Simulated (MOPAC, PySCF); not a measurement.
CH₂O₂S, SMILES `C(O)(=O)S` (S–C–O–H torsion -180°, O–C–S–H torsion 180°), neutral singlet in the gas phase. 

Cartesian coordinates (Å):
```xyz
6

O     -0.9732     1.1049     0.6251
C     -0.2213     0.3469     0.0838
O     -0.6019    -0.6456    -0.7498
S      1.5391     0.4165     0.3008
H     -1.5707    -0.6048    -0.8055
H      1.8279    -0.6181    -0.5054
```
Charge 0, multiplicity 1.

All levels are single points at this geometry (B3LYP-D3(BJ)/def2-TZVP); Pople sets use spherical d functions. Orbital energies aren't observables, and empty levels follow the basis.

```csv
level,HOMO (eV),LUMO (eV),gap (eV),dipole (D),"vertical IE, Delta-SCF (eV)"
B3LYP-D3(BJ)/def2-TZVP in PySCF,-7.86,-0.36,7.50,2.35,–
B3LYP/3-21G in PySCF,-7.61,0.25,7.86,2.60,–
B3LYP/6-311+G** in PySCF,-7.92,-0.52,7.41,2.45,–
PBE/6-31G* in PySCF,-6.58,-0.74,5.84,2.44,10.20
HF/STO-3G in PySCF,-7.90,8.65,16.54,1.72,–
PM6 in MOPAC,-10.23,-0.97,9.26,2.29,–
```
